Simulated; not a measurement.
# Short convergence ladders for In (I4/mmm, 1 atom in the cell)

```
CELL_PARAMETERS angstrom
     -1.62987     1.62987     2.48243
      1.62987    -1.62987     2.48243
      1.62987     1.62987    -2.48243
ATOMIC_POSITIONS crystal
  In 0.00000 0.00000 0.00000
```

Base method: PBE (plane waves, PAW).

Base settings: basis.ecutwfc = 420 eV; kpoints.mp_grid.grid = 14 14 14; hamiltonian.xc = pbe; hamiltonian.pseudopotentials = {kind: paw} (the program's default PAW files); scf.occupations.method = fermi_dirac; scf.occupations.width = 0.1 eV.

**The width of Gaussian smearing**

In this ladder: kpoints.mp_grid.grid = 23 23 23; scf.occupations.method = gaussian.

Narrow widths need finer meshes than wide ones, so the last steps can hold mesh noise.

```tsv
scf.occupations.width	free energy less the last step's (meV/atom)	energy extrapolated to zero width less the last step's (meV/atom)
1 eV	-116.11	2.00
0.5 eV	-27.77	0.86
0.3 eV	-9.52	0.22
0.2 eV	-4.01	0.02
0.1 eV	-0.82	-0.07
0.05 eV	0.00	0.00
```

Widest scf.occupations.width that holds the free energy within 2 meV/atom of the last step, with all finer ones: 0.1 eV; the step before is off by 4.0 meV/atom.

Widest scf.occupations.width that holds the energy extrapolated to zero width within 0.5 meV/atom of the last step, with all finer ones: 0.3 eV; the step before is off by 0.86 meV/atom.

The extrapolation to zero width removes most of the smearing's effect on the energy.

**The width of cold smearing**

In this ladder: kpoints.mp_grid.grid = 23 23 23; scf.occupations.method = cold.

Narrow widths need finer meshes than wide ones, so the last steps can hold mesh noise.

| scf.occupations.width | free energy less the last step's (meV/atom) |
|---|---|
| 1 eV | -0.45 |
| 0.5 eV | 1.19 |
| 0.3 eV | 0.37 |
| 0.2 eV | 0.10 |
| 0.1 eV | -0.03 |
| 0.05 eV | 0.00 |

Widest scf.occupations.width that holds the free energy within 1 meV/atom of the last step, with all finer ones: 0.3 eV; the step before is off by 1.2 meV/atom.

On the base run: the starting cell has typed, rounded lattice constants, without a prior relaxation at this level. Its lattice was rescaled by up to half a per cent.

Keys are those of the program.
